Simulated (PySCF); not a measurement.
Gas-phase reaction: 2 GeH2 + 2 GeF3 ⇌ 3 GeF2 + GeH4

Method: PySCF energies plus ideal-gas RRHO corrections (1 bar). † marks an energy on the PBE0/def2-TZVP geometry and frequencies; other levels use their own. CCSD(T) freezes the core. 6-31G* has spherical d functions here. Open shells (unrestricted): GeF3 (multiplicity 2); the rest are closed-shell singlets. B3LYP is the form with VWN-RPA correlation. Ge: all electrons, no relativistic terms. GeH2, GeF3: computed as isolated molecules; such fragments, hydroxides, amides, oligomers or adducts are transient or little studied in the gas. CCSD(T) isn't extrapolated to the basis-set limit; its ΔH°(298 K) is -481.2 kJ in def2-SVP and -489.7 kJ in def2-TZVPP. The harmonic model lacks anharmonicity and excited electronic states, which grow with temperature; levels with a mode under 35 cm⁻¹ are left out.

ΔH° and ΔS° at 298 K: B3LYP/def2-TZVP† -518 kJ, -10 J/K; BLYP/def2-TZVP† -530 kJ, -10 J/K; CCSD(T)/def2-SVP† -481 kJ, -10 J/K; HF/6-31G* -397 kJ, -8 J/K; M06-2X/def2-TZVP† -458 kJ, -10 J/K; PBE/def2-SVP -506 kJ, -13 J/K.

Question: With the heat capacities included, give log10 K (1 bar) at 800, 1000, 1200, 1600, 1800 K from B3LYP/def2-TZVP†, BLYP/def2-TZVP†, CCSD(T)/def2-SVP†, HF/6-31G*, M06-2X/def2-TZVP†, PBE/def2-SVP.

Answer: 
| T (K) | B3LYP/def2-TZVP† | BLYP/def2-TZVP† | CCSD(T)/def2-SVP† | HF/6-31G* | M06-2X/def2-TZVP† | PBE/def2-SVP |
|---|---|---|---|---|---|---|
| 800 | 33.1 | 33.9 | 30.7 | 25.3 | 29.2 | 32.2 |
| 1000 | 26.3 | 26.9 | 24.4 | 20.1 | 23.1 | 25.5 |
| 1200 | 21.7 | 22.3 | 20.1 | 16.6 | 19.1 | 21.0 |
| 1600 | 16.0 | 16.4 | 14.8 | 12.2 | 14.1 | 15.4 |
| 1800 | 14.1 | 14.5 | 13.0 | 10.7 | 12.4 | 13.6 |
